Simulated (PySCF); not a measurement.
Gas-phase reaction: BF(OH)₂ + BH₂F ⇌ F₂ + 2 B + 2 H₂O

Computed with PySCF (xtb for GFN2) and rigid-rotor harmonic-oscillator thermochemistry at 1 bar. † marks an energy on the PBE0/def2-TZVP geometry and frequencies; other levels use their own. MP2 freezes the core. Open shells (unrestricted): B (multiplicity 2, electronic degeneracy 6); the rest are closed-shell singlets. GFN2 has no spin-polarisation term. Spin-orbit splitting is ignored; it lowers the true energy and changes the entropy of B. B3LYP is the form with VWN-RPA correlation. BF(OH)₂, BH₂F: computed as isolated molecules; such fragments, hydroxides, amides, oligomers or adducts are transient or little studied in the gas. MP2 isn't extrapolated to the basis-set limit; its ΔH°(298 K) is 2134.1 kJ in def2-SVP and 2076.7 kJ in def2-TZVPP. The harmonic model lacks anharmonicity and excited electronic states, which grow with temperature; levels with a mode under 35 cm⁻¹ are left out. Internal rotation in BF(OH)₂ is treated as a harmonic vibration of one conformer, which makes the entropy rough.

```csv
level,"ΔE electronic, kJ","ΔH°(298 K), kJ","ΔS°(298 K), J/K","ΔG°(1600 K), kJ"
B3LYP/def2-TZVP†,2056,2037,388,1405
GFN2-xTB,2405,2385,387,1757
MP2/def2-SVP†,2153,2134,388,1502
MP2/def2-TZVPP†,2096,2077,388,1445
PBE/def2-TZVP†,2054,2035,388,1403
PBE0/def2-SVP†,2156,2137,388,1505
r2SCAN/def2-TZVP†,2092,2073,388,1441
ωB97M-V/def2-TZVP†,2078,2058,388,1426
```
ΔH° is lowest at PBE/def2-TZVP† and highest at GFN2-xTB. No reference value is set beside these.
